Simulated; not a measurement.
Input and output of a self-consistent single point for Zn (P-3m1, 2 atoms in the cell) (unnamed code).

Computed with PBE (plane waves, PAW; the unnamed code).

```
Zn
1.0
    1.33665    -2.31515     0.00000
    1.33665     2.31515     0.00000
    0.00000     0.00000     4.97475
Zn
2
Direct
  0.33333   0.66667   0.26005
  0.66667   0.33333   0.75000
```

Reference input (self-consistent single point, DFT, PBE, plane waves, default PAW files): basis.ecutwfc = 420 eV; kpoints.mp_grid.grid = 14 14 7; hamiltonian.xc = pbe; hamiltonian.pseudopotentials = {kind: paw} (the program's default PAW files); scf.occupations.method = gaussian; scf.occupations.width = 0.1 eV. This run's input differs from it in these lines:

Input for the unnamed code:
```diff
@@ -13,3 +13,3 @@
   mp_grid:
-    grid: [14, 14, 7]
+    grid: [15, 15, 7]
 hamiltonian:
@@ -21,3 +21,3 @@
     method: gaussian
-    width: 0.1
+    width: 0.3
 output:
```

Output, abridged:

```
SCF iter   1: F=—  HF=-6638.067102 eV  |F-HF|=—  |Δ(HF+E_count)|=         —  Δρ=1.19e-3  dr2=2.75e-4  ethr=1.77e-3  ⟨swp⟩=4.7  Hψ=12374  notcnv=0
all-band conjugate gradients solve this SCF's bands
preconditioner: auto → none
SCF iter   2: F=—  HF=-6638.067134 eV  |F-HF|=—  |Δ(HF+E_count)|=   3.26e-5  Δρ=8.24e-4  dr2=1.29e-4  ethr=1.15e-6  ⟨swp⟩=2.2  Hψ=6056  notcnv=0
SCF iter   3: F=—  HF=-6638.067119 eV  |F-HF|=—  |Δ(HF+E_count)|=   1.58e-5  Δρ=3.43e-4  dr2=2.07e-5  ethr=5.39e-7  ⟨swp⟩=2.0  Hψ=4494  notcnv=0
SCF iter   4: F=—  HF=-6638.067127 eV  |F-HF|=—  |Δ(HF+E_count)|=   8.77e-6  Δρ=1.72e-4  dr2=6.81e-6  ethr=8.62e-8  ⟨swp⟩=2.0  Hψ=3498  notcnv=0
SCF iter   5: F=—  HF=-6638.067128 eV  |F-HF|=—  |Δ(HF+E_count)|=   1.11e-6  Δρ=8.98e-5  dr2=1.47e-6  ethr=2.84e-8  ⟨swp⟩=2.5  Hψ=4444  notcnv=0
SCF iter   6: F=—  HF=-6638.067128 eV  |F-HF|=—  |Δ(HF+E_count)|=   2.32e-7  Δρ=2.56e-5  dr2=1.26e-7  ethr=6.11e-9  ⟨swp⟩=2.1  Hψ=4323  notcnv=0
SCF iter   7: F=-6638.067128 eV  HF=-6638.067128 eV  |F-HF|=3.75e-9  |Δ(HF+E_count)|=   2.89e-8  Δρ=4.89e-6  dr2=3.83e-9  ethr=4.17e-10  ⟨swp⟩=4.8  Hψ=10182  notcnv=0
SCF 1 converged in 7 iterations: F = -6638.067128 eV  dr2 = 3.83e-9
Free energy (F): -6638.067128 eV
Internal energy: -6638.049130 eV  (E = F + TS)
E sigma→0 (E₀):  -6638.058129 eV
Entropy (-TS):   -0.017999 eV (-8.999 meV/atom)
Fermi energy:    10.917469 eV
--- Forces (eV/Å), atoms counted from 1 ---
  atom   1  Zn    -0.00000000     0.00000000    -0.10861490
  atom   2  Zn    -0.00000000     0.00000000     0.10861490
--- Stress (GPa, compression-positive) ---
       -2.051374       0.000000      -0.000000
       -0.000000      -2.051374       0.000000
       -0.000000       0.000000       1.084040
  P = ⅓ Tr σ = -1.0062 GPa (-10.062 kbar)
  The stress holds the Pulay correction. Without it, at fixed plane waves, as pw.x and ABINIT print it: P = -1.1106 GPa
```

The run converged in 7 iterations. Against the reference run the free energy falls by 9.7 meV/atom, the pressure stays near -1.01 GPa while the zz stress (positive for compression) goes from -1.64 to 1.08 GPa and the largest force hardly changes (0.105 to 0.109 eV/Å).

The starting cell has typed, rounded lattice constants, without a prior relaxation at this level. Its lattice was rescaled by up to half a per cent. One atom was moved a little off its site on purpose. The unnamed code's pressure includes its estimate of the finite-basis (Pulay) stress.
